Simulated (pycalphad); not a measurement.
# Phase fractions of Al-0.83Mn-9.14Mg (at.%)

All values are pycalphad results on the COST 507 light-alloy database (1999) (1 atm), not direct measurements. The data set is of 1999 and partly superseded. Amounts are mole fractions of atoms. Diffusion is slow at the low end, where real alloys seldom reach equilibrium.

| T (°C) | liquid | AL6MN | fcc | ALMG_BETA | AL12MN |
|---|---|---|---|---|---|
| 697 | 1.000 | - | - | - | - |
| 617 | 0.962 | 0.038 | - | - | - |
| 537 | 0.067 | 0.052 | 0.880 | - | - |
| 457 | - | 0.057 | 0.943 | - | - |
| 377 | - | 0.058 | 0.942 | - | - |
| 297 | - | 0.058 | 0.874 | 0.067 | - |
| 217 | - | 0.058 | 0.795 | 0.147 | - |
| 137 | - | - | 0.695 | 0.197 | 0.108 |

Database names, with the compositions (at.%) that they take in these runs: AL6MN: Al 86 Mn 14; ALMG_BETA: Al 61 Mg 39; AL12MN: Al 92 Mn 8.
